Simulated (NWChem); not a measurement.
System meant: CH$_{3}$BrSi, singlet; SMILES C[Si]Br

NWChem input:

```
start job
memory heap 200 mb stack 900 mb global 1100 mb
geometry units angstroms noautoz
  Si    -0.766640     1.135740     0.000000
  Br     0.050582    -0.983201     0.000000
  C      0.886321     2.071397     0.000000
  H      0.725605     3.161460     0.000000
  H      1.488421     1.800008    -0.885072
  H      1.488421     1.800008     0.885072
end
basis spherical
  * library def2-svp
end
dft
  odft
  mult 2
  xc b3lyp
  iterations 150
  mulliken
end
task dft energy
```

End of the output:

```
                                 NWChem DFT Module
                                 -----------------

 Summary of "ao basis" -> "ao basis" (spherical)
 ------------------------------------------------------------------------------
       Tag                 Description            Shells   Functions and Types
 ---------------- ------------------------------  ------  ---------------------
 Si                         def2-svp                 8       18   4s3p1d
 Br                         def2-svp                12       32   5s4p3d
 C                          def2-svp                 6       14   3s2p1d
 H                          def2-svp                 3        5   2s1p

 Summary of "ao basis" -> "ao basis" (spherical)
 ------------------------------------------------------------------------------
       Tag                 Description            Shells   Functions and Types
 ---------------- ------------------------------  ------  ---------------------
 Si                         def2-svp                 8       18   4s3p1d
 Br                         def2-svp                12       32   5s4p3d
 C                          def2-svp                 6       14   3s2p1d
 H                          def2-svp                 3        5   2s1p

      Symmetry analysis of basis
      --------------------------

        a'         54
        a"         25

  number of electrons :                   58
  multiplicity        :                    2
 ------------------------------------------------------------------------
  no. of electrons and multiplicity not compatible                  58
 ------------------------------------------------------------------------
 ------------------------------------------------------------------------
  current input line :
    21: task dft energy
 ------------------------------------------------------------------------
 ------------------------------------------------------------------------
 There is an error in the input file
 ------------------------------------------------------------------------
 For more information see the NWChem manual at https://nwchemgit.github.io

0: no. of electrons and multiplicity not compatible:Received an Error in Communication
```

What is wrong, and how is it mended?

The input was rejected before any calculation. Cause: the multiplicity doesn't fit the number of electrons (an even count wants an odd multiplicity, and the reverse). This input runs:
```
start job
memory heap 200 mb stack 900 mb global 1100 mb
geometry units angstroms noautoz
  Si    -0.766640     1.135740     0.000000
  Br     0.050582    -0.983201     0.000000
  C      0.886321     2.071397     0.000000
  H      0.725605     3.161460     0.000000
  H      1.488421     1.800008    -0.885072
  H      1.488421     1.800008     0.885072
end
basis spherical
  * library def2-svp
end
dft
  xc b3lyp
  iterations 150
  mulliken
end
task dft energy
```
It converges to -2903.18048 Ha (B3LYP/def2-SVP).
